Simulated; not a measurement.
# Habitual settings against a tight run: Zr3Ga2 (P1, 10 atoms in the cell)

Self-consistent single point.

```xyz
10
Lattice="7.3337 0.0000 0.0000 0.0000 7.3337 0.0000 0.0000 0.0000 3.7042" Properties=species:S:1:pos:R:3 pbc="T T T"
Zr    -0.0286    -0.0756     0.0593
Zr     3.7369     3.7243     0.0534
Zr     1.3610     5.0000     1.8969
Zr     6.1159     2.2616     1.8119
Zr     2.2918     1.3748     1.9625
Zr     5.0974     6.1176     1.7462
Ga     2.7384     6.5013     0.0322
Ga     4.4929     0.8152    -0.0269
Ga     0.7410     2.8371    -0.0374
Ga     6.4551     4.4453    -0.0897
```

Method: PBEsol, PAW files made with PBE (plane waves).

Base settings: basis.ecutwfc = 420 eV; kpoints.mp_grid.grid = 3 3 5; hamiltonian.xc = pbesol; hamiltonian.pseudopotentials = {kind: paw} (the program's default PAW files); scf.occupations.method = fermi_dirac; scf.occupations.width = 0.05 eV.

Tight run (finer mesh or higher cutoff; not a proven limit): basis.ecutwfc: 420 eV → 590 eV; kpoints.mp_grid.grid: 3 3 5 → 5 5 7; scf.convergence.dr2_threshold: default (1e-07 eV) → 1e-09 eV. It gave Fermi level (on the code's own zero) 12.94 eV; pressure -2.22 GPa; largest force (vector length) 2.373 eV/Å.

Quick runs, as changes from the base:
- A: the base itself
- B: basis.ecutwfc: 420 eV → 335 eV; kpoints.mp_grid.grid: 3 3 5 → 2 2 2
- C: basis.ecutwfc: 420 eV → 250 eV; kpoints.mp_grid.grid: 3 3 5 → 1 1 1; scf.occupations.method: fermi_dirac → methfessel_paxton; scf.occupations.width: 0.05 eV → 0.136 eV
- D: basis.ecutwfc: 420 eV → 295 eV; kpoints.mp_grid.grid: 3 3 5 → 4 4 4; scf.occupations.method: fermi_dirac → cold; scf.occupations.width: 0.05 eV → 0.272 eV; kpoints.mp_grid.shift: default → 0.5 0.5 0.5; scf.convergence.dr2_threshold: default (1e-07 eV) → 0.0001 eV
- E: kpoints.mp_grid.grid: 3 3 5 → 4 4 4; hamiltonian.xc: pbesol → lda; scf.occupations.method: fermi_dirac → cold; scf.occupations.width: 0.05 eV → 0.136 eV; kpoints.mp_grid.shift: default → 0.5 0.5 0.5 [LDA (PW92)]

Energies are extrapolated to zero smearing width, which holds to low order in the width alone.

Dashes: time of B, C, under 30 s; energy of E, another energy zero.

† marks runs with another functional, U, potentials or spin treatment: their distance from the tight run is not a convergence error alone.

The count of work is k-points × plane waves × bands × iterations; it is no time. Core times come from one kind of shared machine and are given to one figure; runs under 30 s give none.

Pressures in the table are the program's without its Pulay estimate, at a fixed set of plane waves; the tight run's value above holds the estimate.

The starting cell comes from a database of computed structures (which also holds hypothetical and non-ambient phases and stackings), without a prior relaxation at this level. Its atoms were displaced at random from the sites of space group no. 127. In the base run, forces exceed 1 eV/Å. Without a gap this mesh is coarse (it stands for a supercell whose shortest vector is 19 Å).

```
run  energy less tight (meV/atom)  pressure less tight (GPa)  largest miss in a force vector (eV/Å)  count of work / tight  core time / tight (rough)
---  ----------------------------  -------------------------  -------------------------------------  ---------------------  -------------------------
A                             1.6                       0.00                                  0.060                   0.13                        0.2
B                           -13.6                      -0.89                                  0.422                  0.032                          –
C                           397.4                     -23.05                                  1.727                 0.0027                          –
D                            50.1                      -4.23                                  0.054                  0.075                        0.1
E†                              –                      -3.26                                  0.150                   0.18                        0.2
```

Among the runs at the tight run's level, the energy misses run from 1.6 to 397.4 meV/atom.

Left out of this page: 1 run of the series outside the window shown, repeating another row's setting, or not comparable.

Keys are those of the program.
